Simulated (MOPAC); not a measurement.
Job for MOPAC: AM1 on disilene (SMILES [SiH2]=[SiH2]).

```
AM1 1SCF PRECISE CHARGE=0 THREADS=1
H4Si2

Si     1.05522231 1    -0.00180867 1     0.22745664 1
Si    -1.05522248 1     0.00185089 1    -0.22745560 1
H      1.83703457 1     1.23819190 1     0.03598538 1
H      1.84885353 1    -1.22025795 1    -0.03905088 1
H     -1.84894725 1     1.22023597 1     0.03906268 1
H     -1.83694068 1    -1.23821215 1    -0.03599820 1
```

Program output:

```
*******************************************************************************
 **                                                                           **
 **                              MOPAC v23.2.5                                **
 **                                                                           **
 *******************************************************************************
 ** MOPAC's Digital Object Identifier: https://doi.org/10.5281/zenodo.6511958 **
 **                                                                           **
 ** Please cite the open-source release paper for use of this MOPAC version:  **
 ** J. E. Moussa and J. J. P. Stewart (2026)                                  **
 ** MOPAC: An open-source semiempirical molecular orbital program             **
 ** J. Open Source Softw., 11(119), 8025, https://doi.org/10.21105/joss.08025 **
 *******************************************************************************

                              AM1 CALCULATION RESULTS

 *******************************************************************************
 *  AM1        - The AM1 Hamiltonian to be used
 *
 *
 *
 *                 CHARGE ON SYSTEM = 0
 *
 *
 *
 *  PRECISE    - TIGHTER CRITERIA TO BE USED
 *  1SCF       - DO 1 SCF AND THEN STOP
 *  THREADS=1  - MULTI-THREADING NOT USED
 *  T=         - A TIME OF 172800.0 SECONDS REQUESTED
 *  DUMP=N     - RESTART FILE WRITTEN EVERY 7200.0 SECONDS REQUESTED
 *******************************************************************************
AM1 1SCF PRECISE CHARGE=0 THREADS=1
 H4Si2

   ATOM   CHEMICAL          X               Y               Z
  NUMBER   SYMBOL      (ANGSTROMS)     (ANGSTROMS)     (ANGSTROMS)

     1      Si          1.05522231  *  -0.00180867  *   0.22745664  *
     2      Si         -1.05522248  *   0.00185089  *  -0.22745560  *
     3       H          1.83703457  *   1.23819190  *   0.03598538  *
     4       H          1.84885353  *  -1.22025795  *  -0.03905088  *
     5       H         -1.84894725  *   1.22023597  *   0.03906268  *
     6       H         -1.83694068  *  -1.23821215  *  -0.03599820  *



          CARTESIAN COORDINATES

    NO.       ATOM           X           Y           Z

     1        Si          1.0552     -0.0018      0.2275
     2        Si         -1.0552      0.0019     -0.2275
     3         H          1.8370      1.2382      0.0360
     4         H          1.8489     -1.2203     -0.0391
     5         H         -1.8489      1.2202      0.0391
     6         H         -1.8369     -1.2382     -0.0360

  H: (AM1): M.J.S. DEWAR ET AL, J. AM. CHEM. SOC. 107 3902-3909 (1985)
 Si: (AM1): M.J.S.DEWAR, C. JIE, ORGANOMETALLICS, 6, 1486-1490 (1987).

           Empirical Formula: H4 Si2  =     6 atoms



      MOLECULAR POINT GROUP   :   C2h


      RHF CALCULATION, NO. OF DOUBLY OCCUPIED LEVELS = 6


 -------------------------------------------------------------------------------
 AM1 1SCF PRECISE CHARGE=0 THREADS=1
 H4Si2



     1SCF WAS SPECIFIED, SO BFGS WAS NOT USED
     SCF FIELD WAS ACHIEVED


                              AM1 CALCULATION
                                                       MOPAC v23.2.5 Linux




          FINAL HEAT OF FORMATION =         59.78009 KCAL/MOL =     250.11988 KJ/MOL


          COSMO AREA              =        113.23 SQUARE ANGSTROMS
          COSMO VOLUME            =        104.83 CUBIC ANGSTROMS

          IONIZATION POTENTIAL    =          8.545748 EV
          HOMO LUMO ENERGIES (EV) =         -8.546 -2.088
          NO. OF FILLED LEVELS    =          6
          MOLECULAR WEIGHT        =         60.2026         POINT GROUP:  C2h

          MOLECULAR DIMENSIONS (Angstroms)

            Atom       Atom       Distance
            H     6    H     3     4.43124
            H     5    H     4     4.09186
           Si     1   Si     2     0.45688


          SCF CALCULATIONS        =          1





   ATOM   CHEMICAL          X               Y               Z
  NUMBER   SYMBOL      (ANGSTROMS)     (ANGSTROMS)     (ANGSTROMS)

     1      Si          1.05522231  *  -0.00180867  *   0.22745664  *
     2      Si         -1.05522248  *   0.00185089  *  -0.22745560  *
     3       H          1.83703457  *   1.23819190  *   0.03598538  *
     4       H          1.84885353  *  -1.22025795  *  -0.03905088  *
     5       H         -1.84894725  *   1.22023597  *   0.03906268  *
     6       H         -1.83694068  *  -1.23821215  *  -0.03599820  *

                             CARTESIAN COORDINATES

   1   Si        1.055222310    -0.001808670     0.227456640
   2   Si       -1.055222480     0.001850890    -0.227455600
   3    H        1.837034570     1.238191900     0.035985380
   4    H        1.848853530    -1.220257950    -0.039050880
   5    H       -1.848947250     1.220235970     0.039062680
   6    H       -1.836940680    -1.238212150    -0.035998200


           Empirical Formula: H4 Si2  =     6 atoms



      MOLECULAR POINT GROUP   :   C2h


                  EIGENVALUES
 -15.07710 -14.54742 -13.21807 -11.84257 -11.63505  -8.54575  -2.08776  -0.36216
   1.31153   1.76100   1.89241   1.93516


              NET ATOMIC CHARGES AND DIPOLE CONTRIBUTIONS

  ATOM NO.   TYPE          CHARGE      No. of ELECS.   s-Pop       p-Pop
    1         Si           0.187354        3.8126     0.94151     2.87114
    2         Si           0.187354        3.8126     0.94151     2.87114
    3          H          -0.093677        1.0937     1.09368
    4          H          -0.093677        1.0937     1.09368
    5          H          -0.093677        1.0937     1.09368
    6          H          -0.093677        1.0937     1.09368
 DIPOLE           X         Y         Z       TOTAL
 POINT-CHG.    -0.000     0.000     0.000     0.000
 HYBRID         0.000    -0.000    -0.000     0.000
 SUM           -0.000     0.000     0.000     0.000


          ATOMIC ORBITAL ELECTRON POPULATIONS

     Atom    s        px        py        pz
    1 Si   0.94151   0.97325   0.91524   0.98265
    2 Si   0.94151   0.97325   0.91524   0.98265
    3  H   1.09368
    4  H   1.09368
    5  H   1.09368
    6  H   1.09368

 **********************
 *                    *
 * JOB ENDED NORMALLY *
 *                    *
 **********************




 == MOPAC DONE ==
```

The run finished.

Cost: very roughly 0.03 core-seconds.
